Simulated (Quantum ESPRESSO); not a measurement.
Rb2NaInCl6: field gradients at the nuclei

```xyz
10
Lattice="0.0000 5.3034 5.3034 5.3034 0.0000 5.3034 5.3034 5.3034 0.0000" Properties=species:S:1:pos:R:3 pbc="T T T"
Rb     2.6517     2.6517     2.6517
Rb     7.9550     7.9550     7.9550
Na     5.3034     5.3034     5.3034
In     0.0000     0.0000     0.0000
Cl     8.0667     5.3034     5.3034
Cl     2.5400     5.3034     5.3034
Cl     5.3034     8.0667     5.3034
Cl     5.3034     2.5400     5.3034
Cl     5.3034     5.3034     8.0667
Cl     5.3034     5.3034     2.5400
```
The cell comes from the Materials Project (a computed structure). It is Rb2NaInCl6 in Fm-3m; whether this form has been observed was not checked. Stability against distortions was not tested.

Principal values are ordered |Vxx| ≤ |Vyy| ≤ |Vzz|, η = (Vxx − Vyy)/Vzz, and C_Q = eQVzz/h is given by its size. Cores are frozen. Against all-electron runs on small test molecules, this scheme's |Vzz| missed by −3 to −9 % on Cl.

Quadrupole moments taken as inputs (sizes, barn, from the tables of PySCF and pymatgen): ⁸⁵Rb 0.276, ²³Na 0.104, ¹¹⁵In 0.77, ³⁵Cl 0.0817.

Question: What do the calculations give at each independent site (field gradients by PBE PAW (JTH datasets; density from pw.x of a modified build of Quantum ESPRESSO, gradients reconstructed from it by a script), 30 Ha, k-mesh 4×4×4 through Γ)?

Answer: 
```csv
site,site symmetry,Vzz (10²¹ V/m²),η_Q,∣C_Q∣ (MHz)
"Rb (atoms 1, 2)",-43m,0,–,0 (⁸⁵Rb)
Na (atom 3),m-3m,0,–,0 (²³Na)
In (atom 4),m-3m,0,–,0 (¹¹⁵In)
"Cl (atoms 5, 6, 7, 8, 9, 10)",4mm,12.09,0.00,23.9 (³⁵Cl)
```
